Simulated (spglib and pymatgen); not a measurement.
**RbCoNiF₆ structure problem**

This cell was written in a non-standard basis with a shifted origin.

```yaml
crystal:
  lattice:
    - [-6.53405, -7.64450, 1.90618]
    - [-0.68598, 7.18343, -1.02367]
    - [-3.88000, -4.56963, -4.14538]
  atoms:
    - { symbol: Co, position: [0.79587, 0.18063, 0.58947] }
    - { symbol: Co, position: [0.79587, 0.68063, 0.08947] }
    - { symbol: F, position: [0.10851, 0.91755, 0.94525] }
    - { symbol: F, position: [0.86437, 0.82485, 0.85255] }
    - { symbol: F, position: [0.46525, 0.43063, 0.83947] }
    - { symbol: F, position: [0.48323, 0.44371, 0.23369] }
    - { symbol: F, position: [0.10851, 0.32485, 0.35255] }
    - { symbol: F, position: [0.72737, 0.94371, 0.73369] }
    - { symbol: F, position: [0.86437, 0.41755, 0.44525] }
    - { symbol: F, position: [0.72646, 0.93063, 0.33947] }
    - { symbol: F, position: [0.72737, 0.53641, 0.32639] }
    - { symbol: F, position: [0.12649, 0.93063, 0.33947] }
    - { symbol: F, position: [0.86528, 0.43063, 0.83947] }
    - { symbol: F, position: [0.48323, 0.03641, 0.82639] }
    - { symbol: Ni, position: [0.79587, 0.68063, 0.58947] }
    - { symbol: Ni, position: [0.29587, 0.18063, 0.08947] }
    - { symbol: Rb, position: [0.41627, 0.93063, 0.33947] }
    - { symbol: Rb, position: [0.17547, 0.43063, 0.83947] }
```

**Question.** Reduce this cell to its standard setting and name the space group.

**Answer.** Orthorhombic, point group mmm, Pearson symbol oI36; the primitive cell holds 18 atoms. Sites, in one of the equivalent choices of origin:

Space group Imma (No. 74); a = 7.302 Å, b = 7.376 Å, c = 10.236 Å, α = β = γ = 90.00°

```tsv
atom	site	symmetry	x	y	z
Rb	4e	mm2	0.0000	0.2500	0.6204
Co	4a	2/m..	0.0000	0.0000	0.0000
Ni	4c	.2/m.	0.2500	0.2500	0.2500
F	4e	mm2	0.0000	0.7500	0.0694
F	4e	mm2	0.0000	0.2500	0.3306
F	16j	1	0.1906	0.0464	0.1221
```

Structure: Materials Project mp-1219591, relaxed with DFT. (spglib and pymatgen; tolerance 0.01 Å.)
